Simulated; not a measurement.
C2H4, SMILES `C=C` (lower singlet) (charge 0, multiplicity 1). This singlet lies 2.98 eV below the relaxed triplet at the level composite: frozen-core CCSD(T) with HF/cc-pVQZ and the correlation energy extrapolated as X^-3 from cc-pVTZ and cc-pVQZ, plus CCSDT(Q) minus CCSD(T) in cc-pVDZ // B3LYP-D3(BJ)/def2-TZVP.

Cartesian coordinates (Å):
SMILES: C=C
```xyz
6

C      0.6614    -0.0313     0.0145
C     -0.6614     0.0313    -0.0145
H      1.2152     0.0408     0.9429
H      1.2461    -0.1573    -0.8888
H     -1.2461     0.1573     0.8888
H     -1.2152    -0.0408    -0.9429
```
Charge 0, multiplicity 1.

Problem. Give the natural occupations of the active orbitals, the CASSCF energy and the corrected energy for frozen-core fic-MRCISD+Q@CASSCF(12e,12o)/cc-pVTZ // B3LYP-D3(BJ)/def2-TZVP run with an electronic-structure code.

Solution. 
* **natural occupations**: 1.99, 1.98, 1.98, 1.98, 1.98, 1.93, 0.07, 0.02, 0.02, 0.02, 0.02, 0.02
* **CASSCF energy**: -78.2075 Ha
* **corrected energy**: -78.4370 Ha
* **weight of the reference**: 0.938
